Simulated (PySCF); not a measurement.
Gas-phase reaction: 3 InCH3 + 3 C4H8 (cis-2-butene) = 3 In(CH3)3 + 2 C3H3 (propargyl)

Energies from PySCF, thermal terms from the rigid-rotor harmonic-oscillator model, ideal gas at 1 bar. † marks an energy on the PBE0/def2-TZVP geometry and frequencies. Open shells (unrestricted): C3H3 (propargyl) (multiplicity 2); the rest are closed-shell singlets. B3LYP is the form with VWN-RPA correlation. In: scalar-relativistic def2 core potential, no spin-orbit coupling. InCH3: computed as isolated molecules; such fragments, hydroxides, amides, oligomers or adducts are transient or little studied in the gas.

r2SCAN/def2-TZVP† gives ΔH°(298 K) = 423 kJ.

Problem. What do M06-2X/def2-TZVP†, LDA/def2-TZVP†, B3LYP/def2-TZVP† give?

Solution. M06-2X/def2-TZVP†: 475 kJ; LDA/def2-TZVP†: 515 kJ; B3LYP/def2-TZVP†: 508 kJ. For scale, ΔH°(298 K) is 423 kJ at this level, 461 kJ at ωB97M-V/def2-TZVP†, and runs from 422 to 564 kJ over the 15 levels computed.
